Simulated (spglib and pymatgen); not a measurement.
Simulated powder pattern, Co Kα, λ = 1.79026 Å (kinematic, ideal powder, no thermal factors, no anomalous dispersion; the 14 strongest lines at most, above 1 %, up to 2θ = 90°):

| 2θ (°) | I/Imax (%) |
|---|---|
| 6.72 | 100 |
| 13.45 | 22 |
| 32.00 | 83 |
| 32.74 | 12 |
| 34.06 | 34 |
| 45.89 | 38 |
| 47.43 | 68 |
| 58.36 | 29 |
| 66.91 | 12 |
| 76.10 | 13 |
| 77.25 | 13 |
| 80.68 | 11 |
| 86.06 | 24 |
| 89.42 | 10 |

Task: To which candidate does the pattern belong?
A) Li3Ag2, P4/mmm (No. 123), a = b = 3.2473 Å, c = 15.2839 Å, α = β = γ = 90.00°
B) LiMg3, I4/mmm (No. 139), a = b = 4.5464 Å, c = 8.4844 Å, α = β = γ = 90.00°
C) LiMg3, Fm-3m (No. 225), a = b = c = 6.9674 Å, α = β = γ = 90.00°
D) LiMg3, Imm2 (No. 44), a = 3.1395 Å, b = 10.1137 Å, c = 5.4553 Å, α = β = γ = 90.00°

Result: A, Li3Ag2, P4/mmm (No. 123), a = b = 3.2473 Å, c = 15.2839 Å, α = β = γ = 90.00°

Other candidates: LiMg3, DFT-relaxed, Materials Project mp-1094603; LiMg3, DFT-relaxed, Materials Project mp-1094596; LiMg3, DFT-relaxed, Materials Project mp-1094567.

Coordinates from mp-1222584 of the Materials Project (computed, not measured). (spglib and pymatgen; tolerance 0.01 Å.)
